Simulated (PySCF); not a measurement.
Gas-phase reaction: SiH₂ + HF = SiHF + 2 H

Computed with PySCF and rigid-rotor harmonic-oscillator thermochemistry at 1 bar. † marks an energy on the PBE0/def2-TZVP geometry and frequencies. Open shells (unrestricted): H (multiplicity 2); the rest are closed-shell singlets. B3LYP is the form with VWN-RPA correlation. SiHF: computed as isolated molecules; such fragments, hydroxides, amides, oligomers or adducts are transient or little studied in the gas.

```
level               ΔH°(298 K), kJ
------------------  --------------
B3LYP/def2-TZVP†        (withheld)
BLYP/def2-TZVP†         (withheld)
M06-2X/def2-TZVP†              269
PBE0/def2-SVP†                 267
ωB97M-V/def2-TZVP†             271
```

Task: Fill in the missing entries.

Result: 
- B3LYP/def2-TZVP†, ΔH°(298 K), kJ: 279
- BLYP/def2-TZVP†, ΔH°(298 K), kJ: 271
